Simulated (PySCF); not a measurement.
Gas-phase reaction: 2 SiCl3F ⇌ SiCl2F2 + SiCl4

Computed with PySCF (xtb for GFN2) and rigid-rotor harmonic-oscillator thermochemistry at 1 bar. † marks an energy on the PBE0/def2-TZVP geometry and frequencies; other levels use their own. MP2 freezes the core. All species are closed-shell singlets. MP2 isn't extrapolated to the basis-set limit.

GFN2-xTB gives ΔH°(298 K) = -7 kJ.

### Question
What do ωB97X-V/def2-TZVP†, PBE/def2-TZVP†, MP2/def2-TZVPP† give?

### Answer
ωB97X-V/def2-TZVP†: -1 kJ; PBE/def2-TZVP†: 0 kJ; MP2/def2-TZVPP†: -3 kJ. For scale, ΔH°(298 K) is -7 kJ at this level, -1 kJ at ωB97M-V/def2-TZVP†, and runs from -7 to 4 kJ over the 20 levels computed († marks an energy on the PBE0/def2-TZVP geometry).
